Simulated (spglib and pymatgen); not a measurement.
Here is the system:

```
PdPtF6
1.0
    2.51892     1.45430     4.74768
   -2.51892     1.45430     4.74768
    0.00000    -2.90860     4.74768
Pd Pt F
1 1 6
Direct
  0.00000   0.00000   0.00000
  0.50000   0.50000   0.50000
  0.90159   0.26983   0.56826
  0.09841   0.73017   0.43174
  0.56826   0.90159   0.26983
  0.43174   0.09841   0.73017
  0.26983   0.56826   0.90159
  0.73017   0.43174   0.09841
```

### Question
What is the symmetry of this crystal? Give space group, standard cell and sites.

### Answer
Trigonal, point group -3, Pearson symbol hR8; the primitive cell holds 8 atoms. Sites, in one of the equivalent choices of origin:

Space group R-3, hexagonal axes (No. 148); a = b = 5.038 Å, c = 14.243 Å, α = β = 90.00°, γ = 120.00°

```json
[
 {"atom": "Pd", "site": "3a", "symmetry": "-3.", "x": "0.0000", "y": "0.0000", "z": "0.0000"},
 {"atom": "Pt", "site": "3b", "symmetry": "-3.", "x": "0.0000", "y": "0.0000", "z": "0.5000"},
 {"atom": "F", "site": "18f", "symmetry": "1", "x": "0.0116", "y": "0.3566", "z": "0.0868"}
]
```

Coordinates from mp-8547 of the Materials Project (computed, not measured). By spglib and pymatgen, symprec 0.01 Å.
